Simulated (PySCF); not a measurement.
Gas-phase reaction: 2 TiCl3OH + H2 + 2 Cl = 2 TiCl4.H2O

Method: PySCF energies plus ideal-gas RRHO corrections (1 bar). † marks an energy on the PBE0/def2-TZVP geometry and frequencies; other levels use their own. MP2 freezes the core. 6-31G* has spherical d functions here. Open shells (unrestricted): Cl (multiplicity 2); the rest are closed-shell singlets. Spin-orbit splitting is ignored; it lowers the true energy and changes the entropy of Cl. B3LYP is the form with VWN-RPA correlation. Adducts (TiCl4.H2O) have no counterpoise correction, and HF, PBE, BLYP, B3LYP and PBE0 lack dispersion. TiCl3OH, TiCl4.H2O: computed as isolated molecules; such fragments, hydroxides, amides, oligomers or adducts are transient or little studied in the gas. MP2 isn't extrapolated to the basis-set limit.

B3LYP/def2-TZVP† gives ΔH°(298 K) = -443 kJ.

Q: What do ωB97X-V/def2-TZVP†, B3LYP/6-31G*, MP2/def2-TZVPP† give?

A: ωB97X-V/def2-TZVP†: -487 kJ; B3LYP/6-31G*: -427 kJ; MP2/def2-TZVPP†: -535 kJ. For scale, ΔH°(298 K) is -443 kJ at this level, -508 kJ at ωB97M-V/def2-TZVP†, and runs from -648 to -270 kJ over the 19 levels computed.
